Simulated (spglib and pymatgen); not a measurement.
# Rb₂LiGaF₆ in Fm-3m

```cif
data_F24Ga4Li4Rb8
_chemical_formula_sum 'Rb8 Li4 Ga4 F24'
_space_group_name_H-M_alt 'Fm-3m'
_space_group_IT_number 225
_space_group_name_Hall '-F 4 2 3'
_cell_length_a 8.33004
_cell_length_b 8.33004
_cell_length_c 8.33004
_cell_angle_alpha 90.000
_cell_angle_beta 90.000
_cell_angle_gamma 90.000
loop_
_atom_site_label
_atom_site_type_symbol
_atom_site_symmetry_multiplicity
_atom_site_Wyckoff_symbol
_atom_site_fract_x
_atom_site_fract_y
_atom_site_fract_z
_atom_site_occupancy
Rb1 Rb 8 c 0.25000 0.25000 0.25000 1
Li1 Li 4 b 0.50000 0.50000 0.50000 1
Ga1 Ga 4 a 0.00000 0.00000 0.00000 1
F1 F 24 e 0.00000 0.00000 0.23380 1
```

Problem. Do the factor-group analysis of the Γ-point phonons.

Solution. Point group m-3m, 10 atoms in the primitive cell, 30 modes. Γ = A1g + Eg + T1g + 2T2g + 5T1u + T2u. Acoustic: T1u. IR active: 4T1u. Raman active: A1g + Eg + 2T2g. Silent: T1g + T2u. (Labels as in phonopy's character tables, standard setting.)

Coordinates from mp-1113732 of the Materials Project (computed, not measured). (spglib and pymatgen; tolerance 0.01 Å.)
